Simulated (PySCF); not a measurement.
Gas-phase reaction: 2 O + H₂ ⇌ H₂O₂

Energies from PySCF, thermal terms from the rigid-rotor harmonic-oscillator model, ideal gas at 1 bar. The comparison is the NASA 1993 polynomial table, which mixes measured and estimated data. S°(298 K) at PBE0/def2-TZVP differs from the NASA 1993 table for H₂O₂ (-8 J/mol/K); whether the harmonic model or the table's entry is off was not settled. † marks an energy on the PBE0/def2-TZVP geometry and frequencies; other levels use their own. MP2 freezes the core. 6-31G* has spherical d functions here. Open shells (unrestricted): O (multiplicity 3, electronic degeneracy 9); the rest are closed-shell singlets. Spin-orbit splitting is ignored; it lowers the true energy and changes the entropy of O. B3LYP is the form with VWN-RPA correlation. No R ln 2 is added for the mirror-image form of H₂O₂. MP2 isn't extrapolated to the basis-set limit; its ΔH°(298 K) is -586.1 kJ in def2-SVP and -647.2 kJ in def2-TZVPP. The harmonic model lacks anharmonicity and excited electronic states, which grow with temperature; levels with a mode under 35 cm⁻¹ are left out. Internal rotation in H₂O₂ is treated as a harmonic vibration of one conformer, which makes the entropy rough.

log10 K (1 bar standard state):

```json
[
 {"T (K)": "500", "table": "54.7", "B3LYP/def2-TZVP†": "51.7", "HF/6-31G*": "2.8", "MP2/def2-SVP†": "49.2", "PBE/def2-SVP": "61.6", "PBE/def2-TZVP†": "60.7"},
 {"T (K)": "600", "table": "43.6", "B3LYP/def2-TZVP†": "41.0", "HF/6-31G*": "0.2", "MP2/def2-SVP†": "38.9", "PBE/def2-SVP": "49.2", "PBE/def2-TZVP†": "48.5"},
 {"T (K)": "800", "table": "29.6", "B3LYP/def2-TZVP†": "27.5", "HF/6-31G*": "-3.1", "MP2/def2-SVP†": "26.0", "PBE/def2-SVP": "33.8", "PBE/def2-TZVP†": "33.1"},
 {"T (K)": "1000", "table": "21.1", "B3LYP/def2-TZVP†": "19.4", "HF/6-31G*": "-5.1", "MP2/def2-SVP†": "18.2", "PBE/def2-SVP": "24.4", "PBE/def2-TZVP†": "23.9"},
 {"T (K)": "1400", "table": "11.5", "B3LYP/def2-TZVP†": "10.1", "HF/6-31G*": "-7.4", "MP2/def2-SVP†": "9.2", "PBE/def2-SVP": "13.7", "PBE/def2-TZVP†": "13.3"}
]
```
Ten kJ in ΔG° is worth 1.04 decades in K at 500 K and 0.37 at 1400 K.
